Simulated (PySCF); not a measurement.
Gas-phase reaction: GeO2 + 2 H2O2 → GeH4 + 3 O2

Energies from PySCF, thermal terms from the rigid-rotor harmonic-oscillator model, ideal gas at 1 bar. S°(298 K) at PBE0/def2-TZVP differs from the NASA 1993 table for H2O2 (-8 J/mol/K); whether the harmonic model or the table's entry is off was not settled. † marks an energy on the PBE0/def2-TZVP geometry and frequencies. MP2 freezes the core. Open shells (unrestricted): O2 (multiplicity 3); the rest are closed-shell singlets. B3LYP is the form with VWN-RPA correlation. Ge: all electrons, no relativistic terms. No R ln 2 is added for the mirror-image form of H2O2. GeO2: computed as isolated molecules; such fragments, hydroxides, amides, oligomers or adducts are transient or little studied in the gas. MP2 isn't extrapolated to the basis-set limit; its ΔH°(298 K) is 321.9 kJ in def2-SVP and 469.0 kJ in def2-TZVPP. The harmonic model lacks anharmonicity and excited electronic states, which grow with temperature; levels with a mode under 35 cm⁻¹ are left out. Internal rotation in H2O2 is treated as a harmonic vibration of one conformer, which makes the entropy rough.

ΔH° and ΔS° at 298 K: B3LYP/def2-TZVP† 329 kJ, 134 J/K; BLYP/def2-TZVP† 352 kJ, 134 J/K; MP2/def2-SVP† 322 kJ, 134 J/K.

With the heat capacities included, give log10 K (1 bar) at 1000, 1200, 1400, 2000, 2500 K from B3LYP/def2-TZVP†, BLYP/def2-TZVP†, MP2/def2-SVP†.


```
T (K)  B3LYP/def2-TZVP†  BLYP/def2-TZVP†  MP2/def2-SVP†
-----  ----------------  ---------------  -------------
1000              -10.2            -11.4           -9.8
1200               -7.3             -8.3           -7.0
1400               -5.3             -6.1           -5.0
2000               -1.5             -2.1           -1.3
2500                0.2             -0.3            0.4
```
